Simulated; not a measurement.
Gas-phase reaction in SMILES: O[Si](O)(O)Br + 3 [SiH4] (SiH4) -> 3 O[SiH3] + [SiH3]Br [bromosilane]
Each molecule is optimised on its own at B3LYP-D3(BJ)/def2-TZVP, one conformer each, not searched for the lowest.
Geometry of the first species:
SMILES: O[Si](O)(O)Br
```xyz
8

Si     0.2120    -0.2105    -0.8024
Br    -0.3440     0.3416     1.3022
O      0.9340     1.0566    -1.5165
O     -1.1300    -0.6090    -1.6250
O      1.2306    -1.4746    -0.7742
H      0.4831     1.9049    -1.5170
H     -1.7120    -1.2813    -1.2612
H      2.0259    -1.4149    -0.2386
```

Wanted: bond separation energy (electronic energy difference), in kcal/mol. Valence correlation only, unless marked. Spin-orbit coupling is left out. Frozen are the shells of the preceding noble gas and the d and f shells that filled before the atom's block. Non-relativistic. CBS marks a two-point X^-3 extrapolation of the correlation energy; Hartree-Fock from the larger set. The bracket is a focal-point correction in the basis named.

RI-MP2/CBS(def2-TZVPPD,def2-QZVPPD)+[CCSD(T)-MP2]/def2-TZVPPD gives 19.3 kcal/mol.

Another calculation gave 19.4 kcal/mol. Which level was it?
A. BLYP/def2-TZVPD
B. SVWN5/def2-TZVPD
C. PBE0/def2-TZVPD

C, PBE0/def2-TZVPD. The others give 23.6 (SVWN5), 16.8 (BLYP) kcal/mol.
